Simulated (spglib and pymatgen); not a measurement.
Space group P-3m1 (No. 164); a = 5.6762 Å, b = 5.6762 Å, c = 7.3639 Å, α = 90.00°, β = 90.00°, γ = 120.00°

```
atom  site  symmetry       x       y       z
----  ----  --------  ------  ------  ------
K       2d       3m.  0.6667  0.3333  0.3231
K       1a      -3m.  0.0000  0.0000  0.0000
Na      1b      -3m.  0.0000  0.0000  0.5000
Be      2d       3m.  0.3333  0.6667  0.2312
F       2d       3m.  0.3333  0.6667  0.0246
F       6i       .m.  0.1836  0.3671  0.3104
```

Question: Decompose the zone-centre vibrations into irreducible representations and say which are IR or Raman active.

Answer: Point group -3m, 14 atoms in the primitive cell, 42 modes. Γ = 5A1g + A2g + 6Eg + A1u + 7A2u + 8Eu. Acoustic: A2u + Eu. IR active: 6A2u + 7Eu. Raman active: 5A1g + 6Eg. Silent: A2g + A1u. (Labels as in phonopy's character tables, standard setting.)

Question: Which tensor components does the point group allow?

Answer: 
```
Property                                                                                               Value
------------------------  ----------------------------------------------------------------------------------
Point group                                                                                              -3m
Centre of inversion                                                                                      yes
Chiral (Sohncke) group                                                                                    no
Spontaneous polarisation                                                                           forbidden
Dielectric tensor                                                      2 independent; non-zero ε11, ε22, ε33
Piezoelectric tensor                                                                                all zero
Elastic tensor            6 independent; non-zero C11, C12, C13, C14, C22, C23, C24, C33, C44, C55, C56, C66
```

(Cartesian frame: a along x, b in the xy plane; Voigt indices.)

Structure: Materials Project mp-1211627, relaxed with DFT. (spglib and pymatgen; tolerance 0.01 Å.)
